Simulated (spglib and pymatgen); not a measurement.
## K2Ge2Se5: a form to analyse

This cell was written in a non-standard basis with a shifted origin.

```
K2Ge2Se5
1.0
    0.30099    11.12466     8.91123
  -13.41853    -7.34325    -1.35230
   -8.45278   -16.28453    -2.19438
Ge K Se
8 8 20
Direct
  0.60734   0.12425   0.53105
  0.41344   0.53845   0.77955
  0.57514   0.13065   0.02465
  0.93274   0.12425   0.85645
  0.80224   0.77355   0.04445
  0.70564   0.48135   0.83665
  0.09444   0.71645   0.10155
  0.90054   0.13065   0.35005
  0.46374   0.08605   0.23195
  0.90084   0.65455   0.42065
  0.60704   0.60035   0.46045
  0.41294   0.11175   0.70625
  0.38644   0.65455   0.90625
  0.04414   0.16885   0.64915
  0.09494   0.14315   0.17485
  0.12144   0.60035   0.97485
  0.73764   0.62455   0.19345
  0.36234   0.30025   0.19255
  0.33204   0.34465   0.80765
  0.17584   0.91025   0.07345
  0.67744   0.32615   0.49185
  0.96864   0.29015   0.19465
  0.84444   0.91025   0.74205
  0.32304   0.50885   0.30915
  0.49514   0.95465   0.03815
  0.63504   0.29015   0.86105
  0.46664   0.71005   0.60795
  0.66344   0.34465   0.13905
  0.87284   0.96475   0.02005
  0.18484   0.74605   0.57195
  0.53924   0.96475   0.68645
  0.01274   0.30025   0.84295
  0.04124   0.54485   0.27315
  0.77024   0.63035   0.68765
  0.83044   0.92875   0.38925
  0.14554   0.95465   0.68855
```

Reduce this cell to its standard setting and name the space group.

Monoclinic, point group 2/m, Pearson symbol mP36; the primitive cell holds 36 atoms. Sites, in one of the equivalent choices of origin:

Space group P2₁/m (No. 11); a = 9.8801 Å, b = 11.7555 Å, c = 10.2623 Å, α = γ = 90.00°, β = 90.09°

```tsv
atom	site	symmetry	x	y	z
K	4f	1	0.6397	0.0072	0.3332
K	2e	m	0.0402	0.7500	0.4184
K	2e	m	0.4090	0.7500	0.1067
Ge	4f	1	0.2339	0.0873	0.2629
Ge	2e	m	0.9095	0.2500	0.1795
Ge	2e	m	0.2017	0.2500	0.9444
Se	4f	1	0.3164	0.5752	0.3564
Se	4f	1	0.2979	0.0832	0.0394
Se	4f	1	0.0062	0.5843	0.7110
Se	2e	m	0.6809	0.2500	0.2005
Se	2e	m	0.2663	0.2500	0.7308
Se	2e	m	0.0373	0.7500	0.0453
Se	2e	m	0.3265	0.2500	0.3722
```

Coordinates from mp-29388 of the Materials Project (computed, not measured). By spglib and pymatgen, symprec 0.01 Å.
